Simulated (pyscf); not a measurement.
PySCF, gas phase, ωB97X-D3(BJ)/def2-SVP geometries.

Question: For silyl (SiH₃•) + methylsilane (H₃C–SiH₃) → H₃Si–CH₂–SiH₃ + H atom (H•), a substitution at C (doublet surface; C–H broken, C–Si formed), PBE/def2-TZVP gives ΔE‡ = 1.57 eV and ΔE = +0.83 eV (zero: the separated reactants). In which direction and how far do PBE0-D3(BJ)/def2-TZVP, M06-2X/def2-TZVP, ωB97M-D3(BJ)/def2-TZVP move these?

Answer: PBE0-D3(BJ): ΔE‡ = 1.63 eV, ΔE = +0.73 eV; M06-2X: ΔE‡ = 1.81 eV, ΔE = +0.77 eV; ωB97M-D3(BJ): ΔE‡ = 1.79 eV, ΔE = +0.70 eV. PBE's barrier lies under all of them, by 0.07 to 0.24 eV. Its reaction energy lies over all of them, by 0.06 to 0.13 eV. This is the saddle that the search found; another between the same sides may lie lower. The angle at the attacked C is 179°.
